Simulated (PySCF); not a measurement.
Input for PySCF: R-B3LYP/6-31G* on CH4 (SMILES C) with ghost functions, monomers drawn apart or pushed together.

```python
from pyscf import gto, scf, dft, mp
from pyscf.data.elements import chemcore

mol = gto.M(
    atom='''
    C    -0.02375127    0.08596840    0.25668292
    H     0.55077400    0.99697045    0.42465602
    H    -0.02841226   -0.51652915    1.16365932
    H    -1.04657232    0.35039658   -0.01038878
    H     0.42698342   -0.47678037   -0.56030286
    ghost-C    1.26044244    0.73810514    3.93208282
    ghost-C    0.00007362   -0.07871831    4.18254674
    ghost-C   -1.26563608    0.67969697    3.82965282
    ghost-O   -0.00686287   -1.27330214    3.39003208
    ghost-H    1.26561816    1.64202566    4.54476341
    ghost-H    1.32108592    1.02860832    2.88183919
    ghost-H    2.15639860    0.16355929    4.18194450
    ghost-H   -0.03866712   -0.35647508    5.24490117
    ghost-H   -2.14237510    0.05347810    3.99602938
    ghost-H   -1.24882946    0.97583956    2.77942284
    ghost-H   -1.35725709    1.57721059    4.44332434
    ghost-H    0.80622511   -1.76051929    3.56128334
    ''',
    basis='6-31g*',
    cart=True,
    charge=0, spin=0, verbose=3, max_memory=1800)
mf = dft.RKS(mol, xc='b3lyp')
mf.conv_tol = 1e-8
mf.max_cycle = 100
mf.kernel()
if not mf.converged:
    mf = mf.newton().run(mf.mo_coeff, mf.mo_occ)
```

The log:

```
converged SCF energy = -40.5187389919053
```

The calculation finished and met its thresholds.

Cost: around 6 core-seconds (rough).
